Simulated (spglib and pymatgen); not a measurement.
## LaCrO4 in P2₁/c

Space group P2₁/c (No. 14); a = 6.687 Å, b = 7.222 Å, c = 8.344 Å, α = γ = 90.00°, β = 125.36°

```csv
atom,site,symmetry,x,y,z
La,4e,1,0.1789,0.6561,0.2806
Cr,4e,1,0.3106,0.1652,0.1968
O,4e,1,0.1013,0.3397,0.1085
O,4e,1,0.6066,0.2102,0.3809
O,4e,1,0.1805,0.9988,0.2546
O,4e,1,0.3434,0.1138,0.0150
```

Q: Generate every atomic position in the conventional cell.

A: 24 atoms, in fractional coordinates:

```csv
atom,x,y,z
La,0.1789,0.6561,0.2806
La,0.1789,0.8439,0.7806
La,0.8211,0.1561,0.2194
La,0.8211,0.3439,0.7194
Cr,0.3106,0.1652,0.1968
Cr,0.3106,0.3348,0.6968
Cr,0.6894,0.6652,0.3032
Cr,0.6894,0.8348,0.8032
O,0.1013,0.1603,0.6085
O,0.1013,0.3397,0.1085
O,0.8987,0.6603,0.8915
O,0.8987,0.8397,0.3915
O,0.3934,0.7102,0.1191
O,0.3934,0.7898,0.6191
O,0.6066,0.2102,0.3809
O,0.6066,0.2898,0.8809
O,0.1805,0.5012,0.7546
O,0.1805,0.9988,0.2546
O,0.8195,0.0012,0.7454
O,0.8195,0.4988,0.2454
O,0.3434,0.1138,0.0150
O,0.3434,0.3862,0.5150
O,0.6566,0.6138,0.4850
O,0.6566,0.8862,0.9850
```

Structure: Materials Project mp-18456, relaxed with DFT. Worked out with spglib and pymatgen to 0.01 Å.
